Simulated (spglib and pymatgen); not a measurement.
**PrSnIr in P-62m**

Space group P-62m (No. 189); a = 7.475 Å, b = 7.475 Å, c = 4.213 Å, α = 90.00°, β = 90.00°, γ = 120.00°

```json
[
 {"atom": "Pr", "site": "3f", "symmetry": "m2m", "x": "0.0000", "y": "0.5870", "z": "0.0000"},
 {"atom": "Sn", "site": "3g", "symmetry": "m2m", "x": "0.7513", "y": "0.7513", "z": "0.5000"},
 {"atom": "Ir", "site": "2d", "symmetry": "-6..", "x": "0.3333", "y": "0.6667", "z": "0.5000"},
 {"atom": "Ir", "site": "1a", "symmetry": "-62m", "x": "0.0000", "y": "0.0000", "z": "0.0000"}
]
```

Q: Describe the stacking of atomic layers parallel to (110) and the surface mesh of an ideal cut.

A: Surface mesh 4.213 Å × 12.947 Å, angle 90.0°, area 54.55 Å². The stacking repeats (up to a lateral shift) every 3.737 Å. Layers (atoms within 0.1 Å grouped), per mesh:

```json
[
 {"layer": "1", "height (Å)": "0.00", "atoms": "Sn", "gap to next (Å)": "0.32"},
 {"layer": "2", "height (Å)": "0.32", "atoms": "Pr2", "gap to next (Å)": "0.89"},
 {"layer": "3", "height (Å)": "1.21", "atoms": "Pr", "gap to next (Å)": "0.65"},
 {"layer": "4", "height (Å)": "1.86", "atoms": "Ir3", "gap to next (Å)": "0.93"},
 {"layer": "5", "height (Å)": "2.79", "atoms": "Sn2", "gap to next (Å)": "0.95"}
]
```

The structure is the DFT-relaxed one (GGA, GGA+U or r2SCAN) of Materials Project entry mp-1205817. Worked out with spglib and pymatgen to 0.01 Å.
